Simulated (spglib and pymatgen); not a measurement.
# Tb3Pr in P-6m2

Space group P-6m2 (No. 187); a = b = 3.6739 Å, c = 11.5923 Å, α = β = 90.00°, γ = 120.00°

```csv
atom,site,symmetry,x,y,z
Tb,1b,-6m2,0.0000,0.0000,0.5000
Tb,2i,3m.,0.6667,0.3333,0.2558
Pr,1a,-6m2,0.0000,0.0000,0.0000
```

Q: Expand the sites to the full conventional cell.

A: 4 atoms, in fractional coordinates:

```tsv
atom	x	y	z
Tb	0.0000	0.0000	0.5000
Tb	0.6667	0.3333	0.2558
Tb	0.6667	0.3333	0.7442
Pr	0.0000	0.0000	0.0000
```

The structure is the DFT-relaxed one (GGA, GGA+U or r2SCAN) of Materials Project entry mp-1217621. Worked out with spglib and pymatgen to 0.01 Å.
